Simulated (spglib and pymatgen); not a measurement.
Space group Cmcm (No. 63); a = 4.083 Å, b = 16.648 Å, c = 4.109 Å, α = 90.00°, β = 90.00°, γ = 90.00°

```json
[
 {"atom": "Dy", "site": "4c", "symmetry": "m2m", "x": "0.0000", "y": "0.1083", "z": "0.2500"},
 {"atom": "Ni", "site": "4c", "symmetry": "m2m", "x": "0.0000", "y": "0.3214", "z": "0.2500"},
 {"atom": "Ge", "site": "4c", "symmetry": "m2m", "x": "0.0000", "y": "0.4581", "z": "0.2500"},
 {"atom": "Ge", "site": "4c", "symmetry": "m2m", "x": "0.0000", "y": "0.7491", "z": "0.2500"}
]
```

**Question.** Decompose the zone-centre vibrations into irreducible representations and say which are IR or Raman active.

**Answer.** Point group mmm, 8 atoms in the primitive cell, 24 modes. Γ = 4Ag + 4B1g + 4B3g + 4B1u + 4B2u + 4B3u. Acoustic: B1u + B2u + B3u. IR active: 3B1u + 3B2u + 3B3u. Raman active: 4Ag + 4B1g + 4B3g. Silent: none. (Labels as in phonopy's character tables, standard setting.)

**Question.** State what symmetry allows for the dielectric, piezoelectric and elastic tensors.

**Answer.** 
```
Quantity                                                                                Value
------------------------  -------------------------------------------------------------------
Point group                                                                               mmm
Centre of inversion                                                                       yes
Chiral (Sohncke) group                                                                     no
Spontaneous polarisation                                                            forbidden
Dielectric tensor                                       3 independent; non-zero ε11, ε22, ε33
Piezoelectric tensor                                                                 all zero
Elastic tensor            9 independent; non-zero C11, C12, C13, C22, C23, C33, C44, C55, C66
```

(Cartesian frame: a along x, b in the xy plane; Voigt indices.)

Coordinates from mp-1078577 of the Materials Project (computed, not measured). (spglib and pymatgen; tolerance 0.01 Å.)
